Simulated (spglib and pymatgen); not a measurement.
## LaIn₅Rh in P4/mmm

Space group P4/mmm (No. 123); a = b = 4.7113 Å, c = 7.6419 Å, α = β = γ = 90.00°

```tsv
atom	site	symmetry	x	y	z
La	1a	4/mmm	0.0000	0.0000	0.0000
In	1c	4/mmm	0.5000	0.5000	0.0000
In	4i	2mm.	0.0000	0.5000	0.3078
Rh	1b	4/mmm	0.0000	0.0000	0.5000
```

Do the factor-group analysis of the Γ-point phonons.

Point group 4/mmm, 7 atoms in the primitive cell, 21 modes. Γ = A1g + B1g + 2Eg + 4A2u + B2u + 5Eu. Acoustic: A2u + Eu. IR active: 3A2u + 4Eu. Raman active: A1g + B1g + 2Eg. Silent: B2u. (Labels as in phonopy's character tables, standard setting.)

Coordinates from mp-21479 of the Materials Project (computed, not measured). Worked out with spglib and pymatgen to 0.01 Å.
